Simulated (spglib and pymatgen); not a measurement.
**La₅FePb₃ in P6₃/mcm**

Space group P6₃/mcm (No. 193); a = b = 9.675 Å, c = 7.178 Å, α = β = 90.00°, γ = 120.00°

```
atom  site  symmetry       x       y       z
----  ----  --------  ------  ------  ------
La      6g       m2m  0.2306  0.2306  0.2500
La      4d       3.2  0.3333  0.6667  0.0000
Fe      2b      -3.m  0.0000  0.0000  0.0000
Pb      6g       m2m  0.5977  0.5977  0.2500
```

Question: Expand the sites to the full conventional cell.

Answer: 18 atoms, in fractional coordinates:

```
atom       x       y       z
----  ------  ------  ------
La    0.0000  0.2306  0.7500
La    0.0000  0.7694  0.2500
La    0.2306  0.0000  0.7500
La    0.2306  0.2306  0.2500
La    0.7694  0.0000  0.2500
La    0.7694  0.7694  0.7500
La    0.3333  0.6667  0.0000
La    0.3333  0.6667  0.5000
La    0.6667  0.3333  0.0000
La    0.6667  0.3333  0.5000
Fe    0.0000  0.0000  0.0000
Fe    0.0000  0.0000  0.5000
Pb    0.0000  0.4023  0.2500
Pb    0.0000  0.5977  0.7500
Pb    0.4023  0.0000  0.2500
Pb    0.4023  0.4023  0.7500
Pb    0.5977  0.0000  0.7500
Pb    0.5977  0.5977  0.2500
```

Structure: Materials Project mp-1188583, relaxed with DFT. By spglib and pymatgen, symprec 0.01 Å.
